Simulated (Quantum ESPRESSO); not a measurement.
# Rb₂LiYBr₆: field gradients at the nuclei

```xyz
10
Lattice="0.0000 5.5504 5.5504 5.5504 0.0000 5.5504 5.5504 5.5504 0.0000" Properties=species:S:1:pos:R:3 pbc="T T T"
Rb     8.3255     8.3255     8.3255
Rb     2.7752     2.7752     2.7752
Li     5.5504     5.5504     5.5504
Y      0.0000     0.0000     0.0000
Br     2.7955     5.5504     5.5504
Br     8.3052     5.5504     5.5504
Br     5.5504     2.7955     5.5504
Br     5.5504     8.3052     5.5504
Br     5.5504     5.5504     2.7955
Br     5.5504     5.5504     8.3052
```
Geometry: a computed entry of the Materials Project; it was not checked against measured cells. It is Rb2LiYBr6 in Fm-3m; whether this form has been observed was not checked. Stability against distortions was not tested. The run has no spin polarisation.

Computed: field gradients by the PAW reconstruction of the field gradient on a scalar-relativistic PBE ground state (a modified build of Quantum ESPRESSO, JTH datasets), 20 Ha, k-mesh 4×4×4 through Γ.

```csv
site,site symmetry,Vzz (a.u.),η_Q,∣C_Q∣ (MHz)
"Rb (atoms 1, 2)",-43m,0,–,0 (⁸⁵Rb)
Li (atom 3),m-3m,0,–,0 (⁷Li)
Y (atom 4),m-3m,0,–,–
"Br (atoms 5, 6, 7, 8, 9, 10)",4mm,1.123,0.00,82.6 (⁷⁹Br)
```

Quadrupole moments taken as inputs (sizes, barn, from the tables of PySCF and pymatgen): ⁸⁵Rb 0.276, ⁷Li 0.0401, ⁷⁹Br 0.313.

Principal values are ordered |Vxx| ≤ |Vyy| ≤ |Vzz|, η = (Vxx − Vyy)/Vzz, and C_Q = eQVzz/h is given by its size. Cores are frozen. Against all-electron runs on small test molecules, this scheme's |Vzz| missed by −5 % on Br.
